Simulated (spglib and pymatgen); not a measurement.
**SbC(Cl2O)2 in P-1**

Space group P-1 (No. 2); a = 7.1247 Å, b = 7.4332 Å, c = 16.6828 Å, α = 80.05°, β = 84.22°, γ = 82.96°

```
atom  site  symmetry       x       y       z
----  ----  --------  ------  ------  ------
Sb      2i         1  0.3368  0.2706  0.3750
Sb      2i         1  0.2177  0.2437  0.8863
C       2i         1  0.0851  0.9245  0.0007
C       2i         1  0.4428  0.0501  0.5331
Cl      2i         1  0.1241  0.5301  0.3893
Cl      2i         1  0.4707  0.8042  0.1705
Cl      2i         1  0.3105  0.3260  0.0055
Cl      2i         1  0.0957  0.0738  0.3861
Cl      2i         1  0.3896  0.2854  0.2341
Cl      2i         1  0.0911  0.1133  0.7869
Cl      2i         1  0.1201  0.5454  0.8292
Cl      2i         1  0.6043  0.4182  0.3873
O       2i         1  0.7658  0.0378  0.0439
O       2i         1  0.5334  0.0158  0.3930
O       2i         1  0.0644  0.7724  0.0464
O       2i         1  0.3322  0.1918  0.5093
```

Problem. How many optical modes are there at Γ, of which symmetry, and which show in IR and Raman spectra?

Solution. Point group -1, 32 atoms in the primitive cell, 96 modes. Γ = 48Ag + 48Au. Acoustic: 3Au. IR active: 45Au. Raman active: 48Ag. Silent: none. (Labels as in phonopy's character tables, standard setting.)

Coordinates from mp-558165 of the Materials Project (computed, not measured). (spglib and pymatgen; tolerance 0.01 Å.)
